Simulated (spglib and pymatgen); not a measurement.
**Cs3Y2Br9 in R-3c**

Space group R-3c, hexagonal axes (No. 167); a = b = 13.7136 Å, c = 19.6231 Å, α = β = 90.00°, γ = 120.00°

```tsv
atom	site	symmetry	x	y	z
Cs	18e	.2	0.3393	0.3393	0.7500
Y	12c	3.	0.0000	0.0000	0.1509
Br	36f	1	0.1788	0.0068	0.0873
Br	18e	.2	0.1569	0.1569	0.2500
```

Q: Decompose the zone-centre vibrations into irreducible representations and say which are IR or Raman active.

A: Point group -3m, 28 atoms in the primitive cell, 84 modes. Γ = 6A1g + 8A2g + 14Eg + 6A1u + 8A2u + 14Eu. Acoustic: A2u + Eu. IR active: 7A2u + 13Eu. Raman active: 6A1g + 14Eg. Silent: 8A2g + 6A1u. (Labels as in phonopy's character tables, standard setting.)

Q: Which tensor components does the point group allow?

A: 
```
Quantity                                                                                              Result
------------------------  ----------------------------------------------------------------------------------
Point group                                                                                              -3m
Centre of inversion                                                                                      yes
Chiral (Sohncke) group                                                                                    no
Spontaneous polarisation                                                                           forbidden
Dielectric tensor                                                      2 independent; non-zero ε11, ε22, ε33
Piezoelectric tensor                                                                                all zero
Elastic tensor            6 independent; non-zero C11, C12, C13, C14, C22, C23, C24, C33, C44, C55, C56, C66
```

(Cartesian frame: a along x, b in the xy plane; Voigt indices.)

The structure is the DFT-relaxed one (GGA, GGA+U or r2SCAN) of Materials Project entry mp-568937. By spglib and pymatgen, symprec 0.01 Å.
